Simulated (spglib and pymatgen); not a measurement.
**Tl(WO3)6 structure problem**

```yaml
crystal:
  lattice:
    - [7.40927, 0.00000, 0.00000]
    - [-3.70463, 6.41662, 0.00000]
    - [0.00000, 0.00000, 7.61520]
  atoms:
    - { symbol: Tl, position: [0.00000, 0.00000, 0.50000] }
    - { symbol: W, position: [0.50000, 0.50000, 0.75058] }
    - { symbol: W, position: [0.50000, 0.50000, 0.24942] }
    - { symbol: W, position: [0.00000, 0.50000, 0.75058] }
    - { symbol: W, position: [0.00000, 0.50000, 0.24942] }
    - { symbol: W, position: [0.50000, 0.00000, 0.75058] }
    - { symbol: W, position: [0.50000, 0.00000, 0.24942] }
    - { symbol: O, position: [0.78737, 0.57474, 0.25157] }
    - { symbol: O, position: [0.21263, 0.42526, 0.74843] }
    - { symbol: O, position: [0.21263, 0.78737, 0.25157] }
    - { symbol: O, position: [0.78737, 0.21263, 0.74843] }
    - { symbol: O, position: [0.42526, 0.21263, 0.25157] }
    - { symbol: O, position: [0.57474, 0.78737, 0.74843] }
    - { symbol: O, position: [0.21263, 0.42526, 0.25157] }
    - { symbol: O, position: [0.78737, 0.57474, 0.74843] }
    - { symbol: O, position: [0.78737, 0.21263, 0.25157] }
    - { symbol: O, position: [0.21263, 0.78737, 0.74843] }
    - { symbol: O, position: [0.57474, 0.78737, 0.25157] }
    - { symbol: O, position: [0.42526, 0.21263, 0.74843] }
    - { symbol: O, position: [0.50000, 0.00000, 0.50000] }
    - { symbol: O, position: [0.50000, 0.50000, 0.50000] }
    - { symbol: O, position: [0.00000, 0.50000, 0.50000] }
    - { symbol: O, position: [0.50000, 0.00000, 0.00000] }
    - { symbol: O, position: [0.50000, 0.50000, 0.00000] }
    - { symbol: O, position: [0.00000, 0.50000, 0.00000] }
```

Question: Convert this structure to an XYZ file.

Answer: 
```xyz
25
Lattice="7.4093 0.0000 0.0000 -3.7046 6.4166 0.0000 0.0000 0.0000 7.6152" Properties=species:S:1:pos:R:3 pbc="T T T"
Tl     0.0000     0.0000     3.8076
W      1.8523     3.2083     5.7158
W      1.8523     3.2083     1.8994
W     -1.8523     3.2083     5.7158
W     -1.8523     3.2083     1.8994
W      3.7046     0.0000     5.7158
W      3.7046     0.0000     1.8994
O      3.7046     3.6879     1.9158
O      0.0000     2.7287     5.6994
O     -1.3415     5.0523     1.9158
O      5.0461     1.3644     5.6994
O      2.3631     1.3644     1.9158
O      1.3415     5.0523     5.6994
O      0.0000     2.7287     1.9158
O      3.7046     3.6879     5.6994
O      5.0461     1.3644     1.9158
O     -1.3415     5.0523     5.6994
O      1.3415     5.0523     1.9158
O      2.3631     1.3644     5.6994
O      3.7046     0.0000     3.8076
O      1.8523     3.2083     3.8076
O     -1.8523     3.2083     3.8076
O      3.7046     0.0000     0.0000
O      1.8523     3.2083     0.0000
O     -1.8523     3.2083     0.0000
```

The structure is the DFT-relaxed one (GGA, GGA+U or r2SCAN) of Materials Project entry mp-33436. (spglib and pymatgen; tolerance 0.01 Å.)
